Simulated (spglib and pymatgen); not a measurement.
## Cd$_{3}$(CuP$_{5}$)$_{2}$: a form to analyse

Cd3(CuP5)2: trigonal, a = 7.4276 Å, b = 7.4276 Å, c = 18.1540 Å, α = 90.00°, β = 90.00°, γ = 120.00°.

Q: Give the spacings of the planes (2 2 -1) and (-2 3 1) and the angle between them.

A: d(2 2 -1) = 1.847 Å, d(-2 3 1) = 2.410 Å, angle between normals 72.0°; both lie in the zone [102].

Q: Compute d for (331) and (-1 3 -1) and their interplanar angle.

A: d(331) = 1.235 Å, d(-1 3 -1) = 2.410 Å, angle between normals 50.3°; both lie in the zone [-3 1 6].

Q: Compute d for (0 -2 3) and (0 3 -1) and their interplanar angle.

A: d(0 -2 3) = 2.840 Å, d(0 3 -1) = 2.129 Å, angle between normals 158.7°; both lie in the zone [-1 0 0].

The structure is the DFT-relaxed one (GGA, GGA+U or r2SCAN) of Materials Project entry mp-1227011. Analysis: spglib and pymatgen, 0.01 Å.
